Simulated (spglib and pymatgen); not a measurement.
## K₂Mn₃S₄: one structure

```cif
data_K4Mn6S8
_chemical_formula_sum 'K4 Mn6 S8'
_space_group_name_H-M_alt 'P2/c'
_space_group_IT_number 13
_space_group_name_Hall '-P 2yc'
_cell_length_a 7.27137
_cell_length_b 5.98953
_cell_length_c 11.05411
_cell_angle_alpha 90.000
_cell_angle_beta 112.292
_cell_angle_gamma 90.000
loop_
_atom_site_label
_atom_site_type_symbol
_atom_site_symmetry_multiplicity
_atom_site_Wyckoff_symbol
_atom_site_fract_x
_atom_site_fract_y
_atom_site_fract_z
_atom_site_occupancy
K1 K 2 f 0.50000 0.50470 0.25000 1
K2 K 2 d 0.50000 0.00000 0.00000 1
Mn1 Mn 4 g 0.00094 0.25006 0.96977 1
Mn2 Mn 2 e 0.00000 0.24894 0.25000 1
S1 S 4 g 0.21148 0.46612 0.43734 1
S2 S 4 g 0.21131 0.03177 0.16830 1
```

Q: Which lines does a powder of this crystal give with Co Kα radiation (λ = 1.79026 Å)?

A: Simulated powder pattern, Co Kα, λ = 1.79026 Å (kinematic, ideal powder, no thermal factors, no anomalous dispersion; the 30 strongest lines at most, above 1 %, up to 2θ = 90°):

| 2θ (°) | I/Imax (%) | hkl |
|---|---|---|
| 15.29 | 100 | (100) |
| 19.95 | 20 | (011) |
| 20.16 | 14 | (002) |
| 20.17 | 14 | (-1 0 2) |
| 22.74 | 12 | (-1 1 1) |
| 30.86 | 22 | (200) |
| 33.38 | 19 | (-1 1 3) |
| 34.58 | 76 | (112) |
| 34.60 | 75 | (-2 1 2) |
| 35.17 | 19 | (013) |
| 38.19 | 69 | (120) |
| 38.57 | 20 | (-2 1 3) |
| 40.98 | 21 | (004) |
| 41.01 | 20 | (-2 0 4) |
| 43.19 | 17 | (113) |
| 47.18 | 29 | (220) |
| 48.86 | 14 | (-3 1 3) |
| 49.55 | 9.4 | (104) |
| 49.59 | 9.2 | (-3 0 4) |
| 52.30 | 61 | (-1 2 4) |
| 59.82 | 38 | (320) |
| 61.46 | 9.8 | (-1 3 3) |
| 61.84 | 15 | (204) |
| 61.89 | 14 | (-4 0 4) |
| 62.23 | 9.4 | (132) |
| 62.24 | 9.7 | (-2 3 2) |
| 64.31 | 15 | (400) |
| 73.42 | 11 | (040) |
| 87.39 | 12 | (324)+(117) |
| 87.45 | 9.5 | (-5 2 4) |

The structure is the DFT-relaxed one (GGA, GGA+U or r2SCAN) of Materials Project entry mp-29861. Worked out with spglib and pymatgen to 0.01 Å.
